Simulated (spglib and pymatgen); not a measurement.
Space group P-1 (No. 2); a = 8.794 Å, b = 8.797 Å, c = 8.925 Å, α = 90.11°, β = 118.99°, γ = 119.98°

| atom | site | symmetry | x | y | z |
|---|---|---|---|---|---|
| Nb | 2i | 1 | 0.2161 | 0.8580 | 0.0776 |
| Nb | 2i | 1 | 0.2163 | 0.3598 | 0.5774 |
| P | 2i | 1 | 0.0009 | 0.0332 | 0.7509 |
| P | 2i | 1 | 0.2823 | 0.5314 | 0.2472 |
| P | 2i | 1 | 0.7178 | 0.2475 | 0.2552 |
| O | 2i | 1 | 0.2893 | 0.7069 | 0.2216 |
| O | 2i | 1 | 0.1292 | 0.0006 | 0.9214 |
| O | 2i | 1 | 0.1315 | 0.1356 | 0.4141 |
| O | 2i | 1 | 0.1552 | 0.2051 | 0.7330 |
| O | 2i | 1 | 0.1504 | 0.9393 | 0.2354 |
| O | 2i | 1 | 0.4808 | 0.5600 | 0.2750 |
| O | 2i | 1 | 0.0931 | 0.7268 | 0.5741 |
| O | 2i | 1 | 0.0893 | 0.3668 | 0.0774 |
| O | 2i | 1 | 0.7239 | 0.2174 | 0.0908 |
| O | 2i | 1 | 0.5157 | 0.0829 | 0.2279 |
| O | 2i | 1 | 0.2727 | 0.5024 | 0.4110 |
| O | 2i | 1 | 0.7164 | 0.4201 | 0.2756 |

Task: Decompose the zone-centre vibrations into irreducible representations and say which are IR or Raman active.

Result: Point group -1, 34 atoms in the primitive cell, 102 modes. Γ = 51Ag + 51Au. Acoustic: 3Au. IR active: 48Au. Raman active: 51Ag. Silent: none. (Labels as in phonopy's character tables, standard setting.)

Task: State what symmetry allows for the dielectric, piezoelectric and elastic tensors.

Result: 
| Property | Value |
|---|---|
| Point group | -1 |
| Centre of inversion | yes |
| Chiral (Sohncke) group | no |
| Spontaneous polarisation | forbidden |
| Dielectric tensor | 6 independent; non-zero ε11, ε22, ε33, ε23, ε13, ε12 |
| Piezoelectric tensor | all zero |
| Elastic tensor | 21 independent; non-zero C11, C12, C13, C14, C15, C16, C22, C23, C24, C25, C26, C33, C34, C35, C36, C44, C45, C46, C55, C56, C66 |

(Cartesian frame: a along x, b in the xy plane; Voigt indices.)

Coordinates from mp-540332 of the Materials Project (computed, not measured). (spglib and pymatgen; tolerance 0.01 Å.)
